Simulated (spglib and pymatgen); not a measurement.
Er3InN in Pm-3m

Space group Pm-3m (No. 221); a = 4.7305 Å, b = 4.7305 Å, c = 4.7305 Å, α = 90.00°, β = 90.00°, γ = 90.00°

```csv
atom,site,symmetry,x,y,z
Er,3c,4/mm.m,0.0000,0.5000,0.5000
In,1a,m-3m,0.0000,0.0000,0.0000
N,1b,m-3m,0.5000,0.5000,0.5000
```

In a 2×2×2 supercell of the conventional cell, repeated periodically, the In atom at (0.0000, 0.0000, 0.0000) of the first cell is removed; no atom relaxes.

### Question
Give the symmetry of the changed crystal and its independent sites.

### Answer
Cubic, point group m-3m (order 48, from 48), Pearson symbol cP39. (No energy is implied.) Sites in one of the equivalent settings:

Space group Pm-3m (No. 221); a = 9.461 Å, b = 9.461 Å, c = 9.461 Å, α = 90.00°, β = 90.00°, γ = 90.00°

```json
[
 {"atom": "Er", "site": "12i", "symmetry": "m.m2", "x": "0.0000", "y": "0.2500", "z": "0.2500"},
 {"atom": "Er", "site": "12j", "symmetry": "m.m2", "x": "0.2500", "y": "0.2500", "z": "0.5000"},
 {"atom": "In", "site": "3d", "symmetry": "4/mm.m", "x": "0.0000", "y": "0.0000", "z": "0.5000"},
 {"atom": "In", "site": "3c", "symmetry": "4/mm.m", "x": "0.0000", "y": "0.5000", "z": "0.5000"},
 {"atom": "In", "site": "1b", "symmetry": "m-3m", "x": "0.5000", "y": "0.5000", "z": "0.5000"},
 {"atom": "N", "site": "8g", "symmetry": ".3m", "x": "0.2500", "y": "0.2500", "z": "0.2500"}
]
```

Structure: Materials Project mp-31058, relaxed with DFT. Analysis: spglib and pymatgen, 0.01 Å.
